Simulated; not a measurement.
Related cells compared by their density of states at the Fermi level.

Cell A: Si (I-43m), 46 atoms in the cell, the relaxed perfect crystal repeated, atoms not moved again; this is a structure built by hand that this text hasn't matched to a measured one, k-point mesh 2×2×2 on the run's own vectors.

Cell B: a supercell of 46 sites of Si (I-43m) with four times I off the lattice sites (14 Si at 3.05–3.38 Å) and more; the closest two of these centres are 5.2 Å apart, the farthest 8.7 Å; the host is a structure built by hand that this text hasn't matched to a measured one; spin state with r2SCAN: run without spin, k-point mesh 2×2×2.
```xyz
54
Lattice="10.0618 0.0000 0.0000 0.0000 10.0618 0.0000 0.0000 0.0000 10.0618" Properties=species:S:1:pos:R:3 pbc="T T T"
Si     0.0000     0.0000     0.0000
Si     5.0309     5.0309     5.0309
Si     1.4177     1.4177     1.4177
Si     8.6441     8.6441     1.4177
Si     8.6441     1.4177     8.6441
Si     1.4177     8.6441     8.6441
Si     6.4486     6.4486     6.4486
Si     3.6132     3.6132     6.4486
Si     3.6132     6.4486     3.6132
Si     6.4486     3.6132     3.6132
Si     2.5154     5.0309     0.0000
Si     7.5463     5.0309     0.0000
Si     0.0000     2.5154     5.0309
Si     0.0000     7.5463     5.0309
Si     5.0309     0.0000     2.5154
Si     5.0309     0.0000     7.5463
Si     5.0309     2.5154     0.0000
Si     5.0309     7.5463     0.0000
Si     2.5154     0.0000     5.0309
Si     7.5463     0.0000     5.0309
Si     0.0000     5.0309     2.5154
Si     0.0000     5.0309     7.5463
Si     0.8362     0.8362     3.6199
Si     9.2256     9.2256     3.6199
Si     9.2256     0.8362     6.4419
Si     0.8362     9.2256     6.4419
Si     3.6199     0.8362     0.8362
Si     3.6199     9.2256     9.2256
Si     6.4419     9.2256     0.8362
Si     6.4419     0.8362     9.2256
Si     0.8362     3.6199     0.8362
Si     9.2256     3.6199     9.2256
Si     0.8362     6.4419     9.2256
Si     9.2256     6.4419     0.8362
Si     5.8671     5.8671     8.6508
Si     4.1947     4.1947     8.6508
Si     4.1947     5.8671     1.4110
Si     5.8671     4.1947     1.4110
Si     8.6508     5.8671     5.8671
Si     8.6508     4.1947     4.1947
Si     1.4110     4.1947     5.8671
Si     1.4110     5.8671     4.1947
Si     5.8671     8.6508     5.8671
Si     4.1947     8.6508     4.1947
Si     5.8671     1.4110     4.1947
Si     4.1947     1.4110     5.8671
I      3.1763     3.1763     3.1763
I      6.8855     6.8855     3.1763
I      6.8855     3.1763     6.8855
I      3.1763     6.8855     6.8855
I      8.2072     8.2072     8.2072
I      1.8546     1.8546     8.2072
I      1.8546     8.2072     1.8546
I      8.2072     1.8546     1.8546
```

Computed with an electronic-structure code (plane waves, PAW), the program's default PAW set, cutoff 500 eV. The structures are at rest with r2SCAN, within the held lattices. Neutral cells; Fermi-Dirac smearing of at most 0.05 eV in the solids, energies taken to zero width. Cells are local rest points, mostly with their start's symmetry. The runs are scalar-relativistic, without spin-orbit coupling. Values are for these cell sizes. A dispersion term ran beside these levels; it doesn't touch the electrons. Both spins, broadened by a Gaussian of 0.2 eV on the run's mesh.

### Question
What does r2SCAN give for the density of states at the Fermi level of each cell (states/eV per atom)?

### Answer
```json
[
 {"cell": "A", "r2SCAN": "0 (gapped)"},
 {"cell": "B", "r2SCAN": "0.55"}
]
```

With r2SCAN the value of B exceeds that of A by 0.55 states/eV per atom.

The program is a first-principles code.
